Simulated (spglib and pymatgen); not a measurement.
```cif
data_Ni2S8Ti4
_chemical_formula_sum 'Ti4 Ni2 S8'
_space_group_name_H-M_alt 'C2/m'
_space_group_IT_number 12
_space_group_name_Hall '-C 2y'
_cell_length_a 12.75231
_cell_length_b 3.41065
_cell_length_c 5.89862
_cell_angle_alpha 90.000
_cell_angle_beta 117.435
_cell_angle_gamma 90.000
loop_
_atom_site_label
_atom_site_type_symbol
_atom_site_symmetry_multiplicity
_atom_site_Wyckoff_symbol
_atom_site_fract_x
_atom_site_fract_y
_atom_site_fract_z
_atom_site_occupancy
Ti1 Ti 4 i 0.25703 0.00000 0.26366 1
Ni1 Ni 2 a 0.00000 0.00000 0.00000 1
S1 S 4 i 0.12007 0.00000 0.44770 1
S2 S 4 i 0.37589 0.00000 0.03814 1
```

Problem. Describe the stacking of atomic layers parallel to (001) and the surface mesh of an ideal cut.

Solution. Surface mesh 3.411 Å × 6.600 Å, angle 105.0°, area 21.75 Å². The stacking repeats (up to a lateral shift) every 5.235 Å. Layers (atoms within 0.1 Å grouped), per mesh:

| layer | height (Å) | atoms | gap to next (Å) |
|---|---|---|---|
| 1 | 0.00 | Ti | 0.96 |
| 2 | 0.96 | S | 0.55 |
| 3 | 1.51 | S | 0.96 |
| 4 | 2.47 | Ti | 1.18 |
| 5 | 3.66 | S | 0.20 |
| 6 | 3.85 | Ni | 0.20 |
| 7 | 4.05 | S | 1.18 |

Coordinates from mp-1025263 of the Materials Project (computed, not measured). By spglib and pymatgen, symprec 0.01 Å.
